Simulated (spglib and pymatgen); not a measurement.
Rb$_{3}$AsF$_{6}$ in Fm-3m

```cif
data_As4F24Rb12
_chemical_formula_sum 'Rb12 As4 F24'
_space_group_name_H-M_alt 'Fm-3m'
_space_group_IT_number 225
_space_group_name_Hall '-F 4 2 3'
_cell_length_a 9.29254
_cell_length_b 9.29254
_cell_length_c 9.29254
_cell_angle_alpha 90.000
_cell_angle_beta 90.000
_cell_angle_gamma 90.000
loop_
_atom_site_label
_atom_site_type_symbol
_atom_site_symmetry_multiplicity
_atom_site_Wyckoff_symbol
_atom_site_fract_x
_atom_site_fract_y
_atom_site_fract_z
_atom_site_occupancy
Rb1 Rb 8 c 0.25000 0.25000 0.25000 1
Rb2 Rb 4 b 0.50000 0.50000 0.50000 1
As1 As 4 a 0.00000 0.00000 0.00000 1
F1 F 24 e 0.00000 0.00000 0.22024 1
```

Q: Do the factor-group analysis of the Γ-point phonons.

A: Point group m-3m, 10 atoms in the primitive cell, 30 modes. Γ = A1g + Eg + T1g + 2T2g + 5T1u + T2u. Acoustic: T1u. IR active: 4T1u. Raman active: A1g + Eg + 2T2g. Silent: T1g + T2u. (Labels as in phonopy's character tables, standard setting.)

Coordinates from mp-1113850 of the Materials Project (computed, not measured). Worked out with spglib and pymatgen to 0.01 Å.
